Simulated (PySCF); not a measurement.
Gas-phase reaction: SnF3 + HF = SnF4 + H

Computed with PySCF and rigid-rotor harmonic-oscillator thermochemistry at 1 bar. † marks an energy on the PBE0/def2-TZVP geometry and frequencies; other levels use their own. MP2 and CCSD(T) freeze the core. Open shells (unrestricted): SnF3 (multiplicity 2), H (multiplicity 2); the rest are closed-shell singlets. Sn: scalar-relativistic def2 core potential, no spin-orbit coupling. SnF3: computed as isolated molecules; such fragments, hydroxides, amides, oligomers or adducts are transient or little studied in the gas. MP2 isn't extrapolated to the basis-set limit; its ΔH°(298 K) is 81.9 kJ in def2-SVP and 100.4 kJ in def2-TZVPP. CCSD(T) isn't extrapolated to the basis-set limit; its ΔH°(298 K) is 100.0 kJ in def2-SVP and 111.7 kJ in def2-TZVPP. The harmonic model lacks anharmonicity and excited electronic states, which grow with temperature; levels with a mode under 35 cm⁻¹ are left out.

```
level                ΔE electronic, kJ  ΔH°(298 K), kJ  ΔS°(298 K), J/K  ΔG°(1000 K), kJ
-------------------  -----------------  --------------  ---------------  ---------------
CCSD(T)/def2-SVP†                  117             100              -50              144
CCSD(T)/def2-TZVPP†                129             112              -50              156
HF/def2-TZVP†                       97              80              -50              125
MP2/def2-SVP†                       99              82              -50              126
MP2/def2-TZVPP†                    117             100              -50              145
PBE/def2-SVP                       134             118              -50              161
PBE0/def2-SVP†                     138             121              -50              166
```
ΔH° is lowest at HF/def2-TZVP† and highest at PBE0/def2-SVP†. No reference value is set beside these.
